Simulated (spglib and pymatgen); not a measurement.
The cell below is in an arbitrary setting: basis, origin, orientation and order of atoms are not standard.

```yaml
crystal:
  lattice:
    - [2.52727, -8.15351, -0.56983]
    - [5.63969, 2.74897, 11.77433]
    - [-6.74927, 2.44108, -0.76010]
  atoms:
    - { symbol: I, position: [0.51532, 0.93805, 0.01385] }
    - { symbol: I, position: [0.36862, 0.38835, 0.72565] }
    - { symbol: I, position: [0.99842, 0.93755, 0.96695] }
    - { symbol: I, position: [0.19422, 0.10875, 0.72325] }
    - { symbol: I, position: [0.56442, 0.55955, 0.48195] }
    - { symbol: I, position: [0.04752, 0.55905, 0.43505] }
    - { symbol: In, position: [0.78142, 0.74855, 0.22445] }
    - { symbol: O, position: [0.30482, 0.56425, 0.33065] }
    - { symbol: O, position: [0.93922, 0.56225, 0.59185] }
    - { symbol: O, position: [0.62362, 0.93485, 0.85705] }
    - { symbol: O, position: [0.51082, 0.42775, 0.49685] }
    - { symbol: O, position: [0.03922, 0.69365, 0.41255] }
    - { symbol: O, position: [0.52362, 0.80345, 0.03635] }
    - { symbol: O, position: [0.76422, 0.07475, 0.39995] }
    - { symbol: O, position: [0.77092, 0.69815, 0.88445] }
    - { symbol: O, position: [0.08582, 0.35225, 0.43665] }
    - { symbol: O, position: [0.25802, 0.93285, 0.11825] }
    - { symbol: O, position: [0.05202, 0.06935, 0.95205] }
    - { symbol: O, position: [0.47702, 0.14485, 0.01225] }
    - { symbol: O, position: [0.49402, 0.56605, 0.96435] }
    - { symbol: O, position: [0.79862, 0.42235, 0.04895] }
    - { symbol: O, position: [0.79192, 0.79895, 0.56445] }
    - { symbol: O, position: [0.23402, 0.13095, 0.51465] }
    - { symbol: O, position: [0.32882, 0.36615, 0.93425] }
    - { symbol: O, position: [0.06882, 0.93105, 0.48455] }
    - { symbol: Rb, position: [0.85922, 0.34975, 0.63405] }
    - { symbol: Rb, position: [0.70362, 0.14735, 0.81485] }
    - { symbol: Rb, position: [0.28142, 0.74855, 0.22445] }
```

Q: Find the space group, the conventional cell and the occupied Wyckoff positions.

A: Triclinic, point group -1, Pearson symbol aP28; the primitive cell holds 28 atoms. Sites, in one of the equivalent choices of origin:

Space group P-1 (No. 2); a = 7.217 Å, b = 7.227 Å, c = 10.949 Å, α = 87.87°, β = 71.75°, γ = 72.64°

| atom | site | symmetry | x | y | z |
|---|---|---|---|---|---|
| Rb | 1a | -1 | 0.0000 | 0.0000 | 0.0000 |
| Rb | 2i | 1 | 0.1682 | 0.0234 | 0.6012 |
| In | 1e | -1 | 0.5000 | 0.5000 | 0.0000 |
| I | 2i | 1 | 0.0255 | 0.5280 | 0.8110 |
| I | 2i | 1 | 0.5555 | 0.0444 | 0.8105 |
| I | 2i | 1 | 0.4140 | 0.4474 | 0.3602 |
| O | 2i | 1 | 0.1705 | 0.5399 | 0.0504 |
| O | 2i | 1 | 0.0430 | 0.5502 | 0.3208 |
| O | 2i | 1 | 0.0828 | 0.2077 | 0.1843 |
| O | 2i | 1 | 0.4303 | 0.8127 | 0.0549 |
| O | 2i | 1 | 0.2904 | 0.1559 | 0.8137 |
| O | 2i | 1 | 0.3073 | 0.8434 | 0.3262 |
| O | 2i | 1 | 0.5273 | 0.3951 | 0.1825 |
| O | 2i | 1 | 0.6624 | 0.4298 | 0.3824 |
| O | 2i | 1 | 0.4078 | 0.2007 | 0.3963 |

Structure: Materials Project mp-1192770, relaxed with DFT. By spglib and pymatgen, symprec 0.01 Å.
